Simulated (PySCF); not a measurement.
Gas-phase reaction: 4 GeF₃ + 2 I₂ ⇌ GeI₄ + 3 GeF₄

Method: PySCF energies plus ideal-gas RRHO corrections (1 bar). † marks an energy on the PBE0/def2-TZVP geometry and frequencies; other levels use their own. MP2 freezes the core. Open shells (unrestricted): GeF₃ (multiplicity 2); the rest are closed-shell singlets. B3LYP is the form with VWN-RPA correlation. I: scalar-relativistic def2 core potential, no spin-orbit coupling. Ge: all electrons, no relativistic terms. GeF₃: computed as isolated molecules; such fragments, hydroxides, amides, oligomers or adducts are transient or little studied in the gas. MP2 isn't extrapolated to the basis-set limit; its ΔH°(298 K) is -904.3 kJ in def2-SVP and -924.9 kJ in def2-TZVPP. The harmonic model lacks anharmonicity and excited electronic states, which grow with temperature; levels with a mode under 35 cm⁻¹ are left out. Soft modes under 120 cm⁻¹ make the harmonic entropy rough for GeI₄.

```json
[
 {"level": "B3LYP/def2-TZVP†", "ΔE electronic, kJ": "-725", "ΔH°(298 K), kJ": "-712", "ΔS°(298 K), J/K": "-379", "ΔG°(1000 K), kJ": "-342"},
 {"level": "MP2/def2-TZVPP†", "ΔE electronic, kJ": "-938", "ΔH°(298 K), kJ": "-925", "ΔS°(298 K), J/K": "-379", "ΔG°(1000 K), kJ": "-555"},
 {"level": "PBE/def2-SVP", "ΔE electronic, kJ": "-756", "ΔH°(298 K), kJ": "-742", "ΔS°(298 K), J/K": "-379", "ΔG°(1000 K), kJ": "-372"},
 {"level": "PBE/def2-TZVP†", "ΔE electronic, kJ": "-725", "ΔH°(298 K), kJ": "-711", "ΔS°(298 K), J/K": "-379", "ΔG°(1000 K), kJ": "-341"},
 {"level": "PBE0/def2-QZVP†", "ΔE electronic, kJ": "-785", "ΔH°(298 K), kJ": "-772", "ΔS°(298 K), J/K": "-379", "ΔG°(1000 K), kJ": "-402"},
 {"level": "r2SCAN/def2-TZVP†", "ΔE electronic, kJ": "-793", "ΔH°(298 K), kJ": "-779", "ΔS°(298 K), J/K": "-379", "ΔG°(1000 K), kJ": "-409"}
]
```
ΔH° is lowest at MP2/def2-TZVPP† and highest at PBE/def2-TZVP†. No reference value is set beside these.
